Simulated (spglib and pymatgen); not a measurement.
Ce$_{2}$(Si$_{2}$Pd$_{7}$)$_{3}$ in Fm-3m

Space group Fm-3m (No. 225); a = b = c = 12.2782 Å, α = β = γ = 90.00°

```csv
atom,site,symmetry,x,y,z
Ce,8c,-43m,0.2500,0.2500,0.2500
Si,24e,4m.m,0.0000,0.0000,0.2632
Pd,4a,m-3m,0.0000,0.0000,0.0000
Pd,32f,.3m,0.3835,0.3835,0.3835
Pd,48h,m.m2,0.0000,0.1726,0.1726
```

Task: Decompose the zone-centre vibrations into irreducible representations and say which are IR or Raman active.

Result: Point group m-3m, 29 atoms in the primitive cell, 87 modes. Γ = 3A1g + A2g + 4Eg + 4T1g + 6T2g + 2A2u + 2Eu + 9T1u + 4T2u. Acoustic: T1u. IR active: 8T1u. Raman active: 3A1g + 4Eg + 6T2g. Silent: A2g + 4T1g + 2A2u + 2Eu + 4T2u. (Labels as in phonopy's character tables, standard setting.)

The structure is the DFT-relaxed one (GGA, GGA+U or r2SCAN) of Materials Project entry mp-1193751. Worked out with spglib and pymatgen to 0.01 Å.
